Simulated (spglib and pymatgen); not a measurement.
An unreduced description of a crystal follows.

```cif
data_AlGeNi6
_chemical_formula_sum 'Al1 Ge1 Ni6'
_space_group_name_H-M_alt 'P 1'
_space_group_IT_number 1
_cell_length_a 7.89011
_cell_length_b 7.89011
_cell_length_c 8.64282
_cell_angle_alpha 155.910
_cell_angle_beta 56.775
_cell_angle_gamma 143.140
loop_
_space_group_symop_operation_xyz
  'x, y, z'
loop_
_atom_site_label
_atom_site_type_symbol
_atom_site_fract_x
_atom_site_fract_y
_atom_site_fract_z
_atom_site_occupancy
Al1 Al 0.97051 0.26937 0.64798 1
Ge1 Ge 0.47051 0.76937 0.14798 1
Ni1 Ni 0.22045 0.01931 0.89792 1
Ni2 Ni 0.47051 0.76937 0.64798 1
Ni3 Ni 0.72057 0.51943 0.39804 1
Ni4 Ni 0.97051 0.26937 0.14798 1
Ni5 Ni 0.72045 0.51931 0.89792 1
Ni6 Ni 0.22057 0.01943 0.39804 1
```

Determine the space group and list the independent atoms.

Tetragonal, point group 4/mmm, Pearson symbol tP8; the primitive cell holds 8 atoms. Sites, in one of the equivalent choices of origin:

Space group P4/mmm (No. 123); a = b = 3.528 Å, c = 7.058 Å, α = β = γ = 90.00°

```json
[
 {"atom": "Al", "site": "1a", "symmetry": "4/mmm", "x": "0.0000", "y": "0.0000", "z": "0.0000"},
 {"atom": "Ni", "site": "1c", "symmetry": "4/mmm", "x": "0.5000", "y": "0.5000", "z": "0.0000"},
 {"atom": "Ni", "site": "1d", "symmetry": "4/mmm", "x": "0.5000", "y": "0.5000", "z": "0.5000"},
 {"atom": "Ni", "site": "4i", "symmetry": "2mm.", "x": "0.0000", "y": "0.5000", "z": "0.2501"},
 {"atom": "Ge", "site": "1b", "symmetry": "4/mmm", "x": "0.0000", "y": "0.0000", "z": "0.5000"}
]
```

The structure is the DFT-relaxed one (GGA, GGA+U or r2SCAN) of Materials Project entry mp-1228832. (spglib and pymatgen; tolerance 0.01 Å.)
